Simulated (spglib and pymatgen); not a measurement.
Space group Amm2 (No. 38); a = 4.199 Å, b = 4.616 Å, c = 11.607 Å, α = β = γ = 90.00°

```csv
atom,site,symmetry,x,y,z
La,2a,mm2,0.0000,0.0000,0.6410
La,2b,mm2,0.5000,0.5000,0.8559
Al,2a,mm2,0.0000,0.0000,0.9340
Ge,2b,mm2,0.5000,0.5000,0.5691
```

Q: Generate every atomic position in the conventional cell.

A: 8 atoms, in fractional coordinates:

```json
[
 {"atom": "La", "x": "0.0000", "y": "0.0000", "z": "0.6410"},
 {"atom": "La", "x": "0.0000", "y": "0.5000", "z": "0.1410"},
 {"atom": "La", "x": "0.5000", "y": "0.0000", "z": "0.3559"},
 {"atom": "La", "x": "0.5000", "y": "0.5000", "z": "0.8559"},
 {"atom": "Al", "x": "0.0000", "y": "0.0000", "z": "0.9340"},
 {"atom": "Al", "x": "0.0000", "y": "0.5000", "z": "0.4340"},
 {"atom": "Ge", "x": "0.5000", "y": "0.0000", "z": "0.0691"},
 {"atom": "Ge", "x": "0.5000", "y": "0.5000", "z": "0.5691"}
]
```

Structure: Materials Project mp-1223252, relaxed with DFT. Analysis: spglib and pymatgen, 0.01 Å.
